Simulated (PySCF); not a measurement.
Gas-phase reaction: 5 C + 4 CH3 ⇌ 3 C3H4 (allene)

Computed with PySCF (xtb for GFN2) and rigid-rotor harmonic-oscillator thermochemistry at 1 bar. 'Table' is the NASA 1993 thermochemical table (part measured, part estimated). † marks an energy on the PBE0/def2-TZVP geometry and frequencies; other levels use their own. CCSD(T) freezes the core. Open shells (unrestricted): C (multiplicity 3, electronic degeneracy 9), CH3 (multiplicity 2); the rest are closed-shell singlets. GFN2 has no spin-polarisation term. Spin-orbit splitting is ignored; it lowers the true energy and changes the entropy of C. B3LYP is the form with VWN-RPA correlation. CCSD(T) isn't extrapolated to the basis-set limit; its ΔH°(298 K) is -3447.2 kJ in def2-SVP and -3469.7 kJ in def2-TZVPP. The harmonic model lacks anharmonicity and excited electronic states, which grow with temperature; levels with a mode under 35 cm⁻¹ are left out.

```
level              ΔH°(298 K), kJ  minus table  ΔG°(2500 K), kJ
-----------------  --------------  -----------  ---------------
table                     -3598.2            -          -1448.3
B3LYP/def2-TZVP†          -3569.9         28.3          -1392.2
CCSD(T)/def2-SVP†         -3447.2        151.0          -1269.5
GFN2-xTB                  -4926.1      -1327.9          -2770.7
HF/def2-TZVP†             -2412.0       1186.2           -234.3
M06-2X/def2-TZVP†         -3633.2        -35.0          -1455.5
PBE/def2-SVP              -3887.4       -289.2          -1720.0
PBE/def2-TZVP†            -3813.4       -215.2          -1635.7
r2SCAN/def2-TZVP†         -3577.1         21.1          -1399.4
LDA/def2-TZVP†            -4343.1       -744.9          -2165.4
```
